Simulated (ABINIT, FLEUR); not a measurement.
A FLEUR input for a self-consistent single point of CaBr2 (P1, 6 atoms in the cell) (DFT, PBEsol, all-electron FLAPW (FLEUR), scalar-relativistic valence):

Input of the input generator:

```
CaBr2
&input film=f /
12.8654822236 0.0000000000 0.0000000000
0.0000000000 12.8654822236 0.0000000000
0.0000000000 0.0000000000 8.2767547615
1.0
1.0 1.0 1.0

6
20 0.0181950000 0.0082300000 0.0069380000
20 0.4992790000 0.4910050000 0.5108310000
35 0.7994430000 0.1981810000 0.5183080000
35 0.1982550000 0.8078410000 0.4972140000
35 0.3078940000 0.2963880000 -0.0240480000
35 0.6769350000 0.6983550000 -0.0092420000

&comp jspins=1 /
&exco xctyp='PBEs' /
&kpt div1=2 div2=2 div3=3 gamma=t /
&end /
```

```xml
<?xml version="1.0" encoding="UTF-8" standalone="no"?>
<fleurInput fleurInputVersion="0.39">
   <comment>
      CaBr2                                                                                               
   </comment>
   <calculationSetup>
      <cutoffs Kmax="4.1" Gmax="14.3" GmaxXC="14.3" numbands="0"/>
      <scfLoop itmax="100" minDistance="0.00001" maxIterBroyd="15" imix="Anderson" alpha="0.05" precondParam="0.0" spinf="2.0"/>
      <coreElectrons ctail="T" frcor="F" kcrel="0" coretail_lmax="0"/>
      <xcFunctional name="PBEs" relativisticCorrections="F"/>
      <magnetism jspins="1"/>
      <soc l_soc="F" theta="0.0" phi="0.0" spav="F"/>
      <expertModes spex="0" secvar="F"/>
      <geometryOptimization l_f="T" forcealpha="1.0" forcemix="BFGS" epsdisp="0.00001" epsforce="0.00001"/>
      <ldaU l_linMix="F" mixParam="0.05" spinf="1.0"/>
   </calculationSetup>
   <cell>
      <bzIntegration valenceElectrons="48.0" mode="hist" fermiSmearingEnergy="0.0001">
         <kPointListSelection listName="default-1"/>
         <!-- k-points included here -->
         <xi:include xmlns:xi="http://www.w3.org/2001/XInclude" href="kpts.xml"> </xi:include>
      </bzIntegration>
      <!-- symmetry operations included here -->
      <xi:include xmlns:xi="http://www.w3.org/2001/XInclude" href="sym.xml"> </xi:include>
      <bulkLattice scale="1.0">
         <bravaisMatrix>
            <row-1>   12.8654822236000008     0.0000000000000000     0.0000000000000000</row-1>
            <row-2>    0.0000000000000000    12.8654822236000008     0.0000000000000000</row-2>
            <row-3>    0.0000000000000000     0.0000000000000000     8.2767547614999994</row-3>
         </bravaisMatrix>
      </bulkLattice>
   </cell>
   <atomSpecies>
      <species name="Calcium (Ca)" element="Ca" atomicNumber="20">
         <mtSphere radius="2.43" gridPoints="839" logIncrement="0.014"/>
         <atomicCutoffs lmax="10" lnonsphr="8"/>
         <electronConfig flipSpins="F">
            <coreConfig>(1s1/2) (2s1/2) (2p1/2) (2p3/2)</coreConfig>
            <valenceConfig>(3s1/2) (3p1/2) (3p3/2) (4s1/2)</valenceConfig>
         </electronConfig>
         <energyParameters s="4" p="4" d="3" f="4"/>
         <lo type="SCLO" l="0" n="3" eDeriv="0"/>
         <lo type="SCLO" l="1" n="3" eDeriv="0"/>
      </species>
      <species name="Bromine (Br)" element="Br" atomicNumber="35">
         <mtSphere radius="2.43" gridPoints="839" logIncrement="0.015"/>
         <atomicCutoffs lmax="10" lnonsphr="8"/>
         <electronConfig flipSpins="F">
            <coreConfig>(1s1/2) (2s1/2) (2p1/2) (2p3/2) (3s1/2) (3p1/2) (3p3/2) (3d3/2) (3d5/2)</coreConfig>
            <valenceConfig>(4s1/2) (4p1/2) (4p3/2)</valenceConfig>
            <stateOccupation state="(4p1/2)" spinUp="0.8333333333333" spinDown="0.8333333333333"/>
            <stateOccupation state="(4p3/2)" spinUp="1.6666666666667" spinDown="1.6666666666667"/>
         </electronConfig>
         <energyParameters s="4" p="4" d="4" f="4"/>
      </species>
   </atomSpecies>
   <atomGroups>
      <atomGroup species="Calcium (Ca)">
         <relPos label="                   1">.0181950000 .0082300000 .0069380000</relPos>
         <force calculate="T" relaxXYZ="TTT"/>
      </atomGroup>
      <atomGroup species="Calcium (Ca)">
         <relPos label="                   2">.4992790000 .4910050000 -.4891690000</relPos>
         <force calculate="T" relaxXYZ="TTT"/>
      </atomGroup>
      <atomGroup species="Bromine (Br)">
         <relPos label="                   3">-.2005570000 .1981810000 -.4816920000</relPos>
         <force calculate="T" relaxXYZ="TTT"/>
      </atomGroup>
      <atomGroup species="Bromine (Br)">
         <relPos label="                   4">.1982550000 -.1921590000 .4972140000</relPos>
         <force calculate="T" relaxXYZ="TTT"/>
      </atomGroup>
      <atomGroup species="Bromine (Br)">
         <relPos label="                   5">.3078940000 .2963880000 -.0240480000</relPos>
         <force calculate="T" relaxXYZ="TTT"/>
      </atomGroup>
      <atomGroup species="Bromine (Br)">
         <relPos label="                   6">-.3230650000 -.3016450000 -.0092420000</relPos>
         <force calculate="T" relaxXYZ="TTT"/>
      </atomGroup>
   </atomGroups>
   <output dos="F" band="F" slice="F">
      <checks vchk="F" cdinf="F"/>
      <bandDOS minEnergy="-.5*Htr" maxEnergy="0.5*Htr" sigma="0.015" storeEVData="T"/>
      <vacuumDOS vacdos="F" integ="F" star="F" nstars="0" locx1="0.0" locy1="0.0" locx2="0.0" locy2="0.0" nstm="0" tworkf="0.0"/>
      <unfoldingBand unfoldBand="F" supercellX="1" supercellY="1" supercellZ="1"/>
      <plotting iplot="0" polar="F">
         <plot TwoD="T" vec1="  1.0  0.0  0.0" vec2="  0.0  1.0  0.0" vec3="  0.0  0.0  1.0" zero="  0.0  0.0  0.0" file="plot"/>
      </plotting>
      <chargeDensitySlicing numkpt="0" minEigenval="0.0" maxEigenval="0.0" nnne="0" pallst="F"/>
      <specialOutput eonly="F"/>
      <magneticCircularDichroism mcd="F" energyLo="-10.0" energyUp="0.0"/>
   </output>
  <!-- We include the file relax.xml here to enable relaxations (see documentation) -->
  <xi:include xmlns:xi="http://www.w3.org/2001/XInclude" href="relax.xml"> <xi:fallback/> </xi:include>
</fleurInput>
```

**Question.** Translate this input to ABINIT.

**Answer.** This is the input that was run; spellings and numerical settings could be chosen otherwise.

```
# CaBr2, PseudoDojo nc-sr-04 PBEsol standard
pp_dirpath "./"
pseudos "Ca.upf, Br.upf"
acell 12.8654822236 12.8654822236 8.2767547615
rprim
         1.0000000000    0.0000000000    0.0000000000
         0.0000000000    1.0000000000    0.0000000000
         0.0000000000    0.0000000000    1.0000000000
natom 6
ntypat 2
znucl 20 35
typat 1 1 2 2 2 2
xcart
         0.2340874491    0.1058829187    0.0574241245
         6.4234650991    6.3170160992    4.2280229116
        10.2852197053    2.5496941326    4.2899082069
         2.5506461782   10.3932640250    4.1153183420
         3.9612047837    3.8131745453    8.0777153630
         8.7090952090    8.9846738383    8.2002609940
ecut 925 eV
ixc -116133
occopt 1
nband 28
kptopt 1
ngkpt 2 2 3
nshiftk 1
shiftk 0 0 0
nstep 50
toldfe 1.0e-09
diemac 6
prtwf 0
prtden 0
enunit 1
```

Basis, cutoffs, solver keys and any potentials are the target program's own. This input uses DFT, PBEsol, plane waves, norm-conserving pseudopotentials (PseudoDojo nc-sr-04 PBEsol standard).

The starting cell comes from a database of computed structures (which also holds hypothetical and non-ambient phases and stackings), without a prior relaxation at this level. Its atoms were displaced at random from the sites of space group no. 136.
